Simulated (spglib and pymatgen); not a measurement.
Total pair distribution g(r) of the ideal crystal, all pairs weighted alike, broadened by a Gaussian of σ = 0.08 Å:

(r (Å), g(r)): (1.9, 0.00); (2.0, 0.06); (2.1, 0.60); (2.2, 1.95); (2.3, 2.67); (2.4, 2.27); (2.5, 2.05); (2.6, 1.64); (2.7, 1.66); (2.8, 1.48); (2.9, 0.86); (3.0, 1.04); (3.1, 0.87); (3.2, 0.37); (3.3, 0.27); (3.4, 0.22); (3.5, 0.73); (3.6, 1.32); (3.7, 1.12); (3.8, 0.88); (3.9, 0.80); (4.0, 0.62); (4.1, 0.82); (4.2, 1.72); (4.3, 1.82); (4.4, 1.04); (4.5, 0.63); (4.6, 0.72); (4.7, 1.20); (4.8, 0.90); (4.9, 0.55); (5.0, 0.69); (5.1, 1.09); (5.2, 1.17); (5.3, 1.14); (5.4, 1.04); (5.5, 1.16); (5.6, 1.39); (5.7, 1.44); (5.8, 1.42); (5.9, 1.21); (6.0, 0.74)

Task: Which structure gives this pair distribution?
A) TmFeB4, Pbam (No. 55), a = 5.8337 Å, b = 11.2814 Å, c = 3.3311 Å, α = β = γ = 90.00°
B) Tm12In2Fe3, I4/mmm (No. 139), a = b = 9.5730 Å, c = 9.3835 Å, α = β = γ = 90.00°
C) Tm2Fe12P7, P-6 (No. 174), a = b = 9.1324 Å, c = 3.5783 Å, α = β = 90.00°, γ = 120.00°
D) Tm2Fe17C3, R-3m, hexagonal axes (No. 166), a = b = 8.5876 Å, c = 12.4908 Å, α = β = 90.00°, γ = 120.00°

Result: C, Tm2Fe12P7, P-6 (No. 174), a = b = 9.1324 Å, c = 3.5783 Å, α = β = 90.00°, γ = 120.00°

Other candidates: Tm2Fe17C3, DFT-relaxed, Materials Project mp-1191478; Tm12In2Fe3, DFT-relaxed, Materials Project mp-1208192; TmFeB4, DFT-relaxed, Materials Project mp-1207990.

Structure: Materials Project mp-1190707, relaxed with DFT. Analysis: spglib and pymatgen, 0.01 Å.
